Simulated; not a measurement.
Output of an unnamed-code run (abridged):

```
WARN dft: RAYON_NUM_THREADS=1 ignored (pool sized by the plan → 1); use --threads N
Pseudopotentials: kind: paw
Pseudopotential: In, paw, valence charge 13
Pseudopotential: Sb, paw, valence charge 15
Crystal: 2 atoms, lattice volume = 67.414 Å³
Basis set: ecut = 420 eV, 1363 PW (Γ)
Bands: 18, of which v1, the nominal top of the filled ones, is band 14 counted from 1 (13 counted from 0)
Symmetry: 6 space group operations
Space group: R3m (ITA 160), of the structure as read, at distance tolerance 4.1e-5 Å
k-points: 44 of 343 (time reversal used)
PAW frozen core: In, regenerated for the run's functional, and the local potential with it
PAW frozen core: Sb, regenerated for the run's functional, and the local potential with it
Initial density: superposition of atomic densities (chi_scale 0.1, normalization cell, long waves kept (reshape's long-wave potential 0.00 eV rms))
Initial wavefunctions: pseudopotential atomic-orbital guess
Eigensolver: davidson
Functional: x = slater, c = lda
SCF iter   1: F=—  HF=-11793.347554 eV  |F-HF|=—  |Δ(HF+E_count)|=         —  Δρ=2.16e-2  dr2=3.04e-1  ethr=3.10e-3  ⟨swp⟩=6.2  Hψ=4262  notcnv=0
all-band conjugate gradients solve this SCF's bands
preconditioner: auto → Kerker (q_TF=auto, 2.357 Å⁻¹)
SCF iter   2: F=—  HF=-11793.290888 eV  |F-HF|=—  |Δ(HF+E_count)|=   5.67e-2  Δρ=1.39e-2  dr2=1.45e-1  ethr=1.08e-3  ⟨swp⟩=2.0  Hψ=1313  notcnv=0
SCF iter   3: F=—  HF=-11793.256637 eV  |F-HF|=—  |Δ(HF+E_count)|=   3.43e-2  Δρ=3.10e-3  dr2=1.58e-2  ethr=5.17e-4  ⟨swp⟩=2.9  Hψ=1199  notcnv=0
SCF iter   4: F=—  HF=-11793.253940 eV  |F-HF|=—  |Δ(HF+E_count)|=   2.70e-3  Δρ=1.33e-3  dr2=2.78e-3  ethr=5.64e-5  ⟨swp⟩=2.9  Hψ=1410  notcnv=0
SCF iter   5: F=—  HF=-11793.253957 eV  |F-HF|=—  |Δ(HF+E_count)|=   1.75e-5  Δρ=2.45e-4  dr2=5.54e-5  ethr=9.92e-6  ⟨swp⟩=3.0  Hψ=1222  notcnv=0
SCF iter   6: F=—  HF=-11793.254007 eV  |F-HF|=—  |Δ(HF+E_count)|=   4.96e-5  Δρ=5.36e-5  dr2=1.85e-6  ethr=1.98e-7  ⟨swp⟩=2.2  Hψ=1193  notcnv=0
SCF iter   7: F=-11793.254008 eV  HF=-11793.254008 eV  |F-HF|=7.38e-8  |Δ(HF+E_count)|=   1.15e-6  Δρ=1.09e-5  dr2=7.93e-8  ethr=3.57e-10  ⟨swp⟩=4.9  Hψ=4236  notcnv=0
SCF 1 converged in 7 iterations: F = -11793.254008 eV  dr2 = 7.93e-8
SCF converged after 7 iterations
Free energy (F): -11793.254008 eV
Harris-Foulkes:  -11793.254008 eV  (|F-HF|=7.38e-8)
Internal energy: -11793.253927 eV  (E = F + TS)
E sigma→0 (E₀):  -11793.253968 eV
Entropy (-TS):   -0.000081 eV (-0.040 meV/atom)
Fermi energy:    7.362818 eV
--- Per-component energies (eV) ---
  E_band       = -262.515056
  E_kinetic    = 384.949103
  E_local      = -3122.733101  (includes V_loc(G=0)·N_el)
  E_nonlocal   = 725.127243
  E_hartree    = 1286.730248
  E_xc         = -240.282859
  E_vxc        = -181.505464  (∫ρ·V_xc dr)
  E_paw        = -8466.434774  (= ΣΔE_a)
  E_vpaw       = -641.817047  (= ΣTr[D̂ρ^β])
  E_aug_tail   = 0.000186  (compensation charges beyond the density's cutoff)
  E_ewald      = -2361.453319
  E_core_change = 0.843345  (= ΣΔE_core)
  E_smearing   = -0.000081  (= −TS)
  E_closure    = 0.000000  (closes the sum)
  Σ components = -11793.254008   (vs F -11793.254008, Δ=0.00e0)
--- Forces (eV/Å), atoms counted from 1 ---
  atom   1  In    -0.21071087    -0.21071087    -0.21071087
  atom   2  Sb     0.21071035     0.21071035     0.21071035
  max |Σ_I F_I| component: 5.16e-7 eV/Å
--- Stress (GPa, compression-positive) ---
       -0.155199       0.550774       0.550774
        0.550774      -0.155199       0.550774
        0.550774       0.550774      -0.155199
  P = ⅓ Tr σ = -0.1552 GPa (-1.552 kbar)
  The stress holds the Pulay correction. Without it, at fixed plane waves, as pw.x and ABINIT print it: P = -0.1702 GPa
--- Band table (eV; the first three rows and the last of 44) ---
  k-point 0: bands = ["-21.2187", "-21.2088", "-21.2088", "-21.1920", "-21.1920", "-7.2736", "-7.2561", "-7.2561", "-7.1717", "-7.1717", "-3.5518", "6.9239", "7.1769", "7.3628", "7.3628", "10.1821", "10.1821", "10.3383"]
  k-point 1: bands = ["-21.2185", "-21.2087", "-21.2086", "-21.1919", "-21.1918", "-7.2749", "-7.2603", "-7.2523", "-7.1723", "-7.1718", "-3.3665", "5.1232", "6.9384", "7.1022", "8.1519", "10.5213", "10.6459", "10.7626"]
  k-point 2: bands = ["-21.2182", "-21.2085", "-21.2084", "-21.1918", "-21.1913", "-7.2937", "-7.2543", "-7.2449", "-7.1727", "-7.1708", "-2.8622", "3.1777", "6.4999", "6.6693", "7.9453", "10.9254", "11.1618", "12.4276"]
  k-point 43: bands = ["-21.2187", "-21.2075", "-21.2073", "-21.1919", "-21.1916", "-7.3262", "-7.2313", "-7.2280", "-7.1750", "-7.1730", "-2.0098", "1.5003", "5.1509", "6.0808", "8.8615", "10.9201", "11.6538", "13.7411"]
```

The structure:

```
CELL_PARAMETERS angstrom
      0.00000     3.23028     3.23028
      3.23028     0.00000     3.23028
      3.23028     3.23028     0.00000
ATOMIC_POSITIONS crystal
  In 0.00447 0.00447 0.00447
  Sb 0.25000 0.25000 0.25000
```

What input produced this log?

Other spellings and defaults could give the same log, and not every line can be read from it. The input that was run (DFT, LDA (PW92), plane waves, PAW files made with PBE):

Input for the unnamed code:
```yaml
# InSb
crystal:
  lattice:
    - [0.000000, 3.230280, 3.230280]
    - [3.230280, 0.000000, 3.230280]
    - [3.230280, 3.230280, 0.000000]
  atoms:
    - { symbol: In, position: [0.004468, 0.004468, 0.004468] }
    - { symbol: Sb, position: [0.250000, 0.250000, 0.250000] }
basis:
  ecutwfc: 420.0 eV
kpoints:
  mp_grid: { grid: [7, 7, 7] }
hamiltonian:
  xc: lda
  pseudopotentials: { paw: { folder: ./paw }, kind: paw }
scf:
  occupations: { method: fermi_dirac, width: 0.01 eV }
output:
  forces: true
  eigenvalues: true
  stress: true
```

The starting cell has typed, rounded lattice constants, without a prior relaxation at this level. Its lattice was rescaled by up to half a per cent. One atom was moved a little off its site on purpose. Spin-orbit coupling is off. The unnamed code's pressure includes its estimate of the finite-basis (Pulay) stress. The run gives no clean gap (levels at the Fermi energy touch, overlap or are partly filled at this smearing), which alone does not show that the compound is a metal.

The unnamed code is a first-principles code.
